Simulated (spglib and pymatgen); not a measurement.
Sm(BC)₂: a form to analyse

Data:

```xyz
10
Lattice="5.3621 0.0000 0.0000 0.0000 5.3621 0.0000 0.0000 0.0000 3.7355" Properties=species:S:1:pos:R:3 pbc="T T T"
Sm     2.6810     2.6810     0.0000
Sm     0.0000     0.0000     0.0000
B      3.4165     0.7355     1.8678
B      1.9456     4.6266     1.8678
B      4.6266     3.4165     1.8678
B      0.7355     1.9456     1.8678
C      3.5471     4.4961     1.8678
C      1.8150     0.8660     1.8678
C      0.8660     3.5471     1.8678
C      4.4961     1.8150     1.8678
```

Determine the space group and list the independent atoms.

Tetragonal, point group 4/mmm, Pearson symbol tP10; the primitive cell holds 10 atoms. Sites, in one of the equivalent choices of origin:

Space group P4/mbm (No. 127); a = b = 5.3621 Å, c = 3.7355 Å, α = β = γ = 90.00°

```json
[
 {"atom": "Sm", "site": "2a", "symmetry": "4/m..", "x": "0.0000", "y": "0.0000", "z": "0.0000"},
 {"atom": "B", "site": "4h", "symmetry": "m.2m", "x": "0.1372", "y": "0.3628", "z": "0.5000"},
 {"atom": "C", "site": "4h", "symmetry": "m.2m", "x": "0.3385", "y": "0.1615", "z": "0.5000"}
]
```

The structure is the DFT-relaxed one (GGA, GGA+U or r2SCAN) of Materials Project entry mp-6916. (spglib and pymatgen; tolerance 0.01 Å.)
